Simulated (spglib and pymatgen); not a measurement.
A powder of Ta3AlCr8 is trigonal.

Simulated powder pattern, Cu Kα1, λ = 1.54056 Å (kinematic, ideal powder, no thermal factors, no anomalous dispersion; the 18 strongest lines at most, above 1 %, up to 2θ = 90°):

```csv
2θ (°),I/Imax (%)
11.06,23
21.07,26
22.23,11
23.86,33
30.82,28
36.93,65
40.02,98
42.90,17
43.53,100
44.45,54
62.06,14
62.77,9.2
66.54,12
68.62,38
71.11,23
74.46,27
78.61,20
86.14,13
```

Question: Assign Miller indices and find the cell.

Answer: Centring P, a = 4.864 Å, b = 4.864 Å, c = 7.991 Å, α = 90.00°, β = 90.00°, γ = 120.00°. Lines: 11.06° (0001), 21.07° (1 0 -1 0), 22.23° (0002), 23.86° (1 0 -1 1)+(0 1 -1 1), 30.82° (1 0 -1 2)+(0 1 -1 2), 36.93° (1 1 -2 0), 40.02° (1 0 -1 3)+(0 1 -1 3), 42.90° (2 0 -2 0), 43.53° (1 1 -2 2), 44.45° (0 2 -2 1)+(2 0 -2 1), 62.06° (0 1 -1 5)+(1 0 -1 5), 62.77° (2 1 -3 2)+(1 2 -3 2), 66.54° (3 0 -3 0), 68.62° (2 1 -3 3)+(1 2 -3 3), 71.11° (3 0 -3 2)+(0 3 -3 2), 74.46° (2 0 -2 5)+(0 2 -2 5), 78.61° (2 2 -4 0), 86.14° (1 2 -3 5)+(2 1 -3 5). The structure behind the pattern has space group P3m1 (No. 156); the lines alone need not fix it.

Coordinates from mp-1218061 of the Materials Project (computed, not measured). (spglib and pymatgen; tolerance 0.01 Å.)
